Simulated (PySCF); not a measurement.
Gas-phase reaction: 4 Al(CH₃)F₂ + H₂ + 3 C₂H₄ = 4 Al(CH₃)₂F + 2 CHF₂

Energies from PySCF, thermal terms from the rigid-rotor harmonic-oscillator model, ideal gas at 1 bar. † marks an energy on the PBE0/def2-TZVP geometry and frequencies; other levels use their own. MP2 and CCSD(T) freeze the core. 6-31G* has spherical d functions here. Open shells (unrestricted): CHF₂ (multiplicity 2); the rest are closed-shell singlets. B3LYP is the form with VWN-RPA correlation. Al(CH₃)F₂, Al(CH₃)₂F, CHF₂: computed as isolated molecules; such fragments, hydroxides, amides, oligomers or adducts are transient or little studied in the gas. MP2 isn't extrapolated to the basis-set limit. CCSD(T) isn't extrapolated to the basis-set limit.

CCSD(T)/def2-TZVPP† gives ΔH°(298 K) = 878 kJ.

Problem. What do MP2/def2-SVP†, CCSD(T)/def2-SVP†, B3LYP/6-31G* give?

Solution. MP2/def2-SVP†: 853 kJ; CCSD(T)/def2-SVP†: 841 kJ; B3LYP/6-31G*: 805 kJ. For scale, ΔH°(298 K) is 878 kJ at this level, 836 kJ at ωB97M-V/def2-TZVP†, and runs from 692 to 902 kJ over the 19 levels computed.
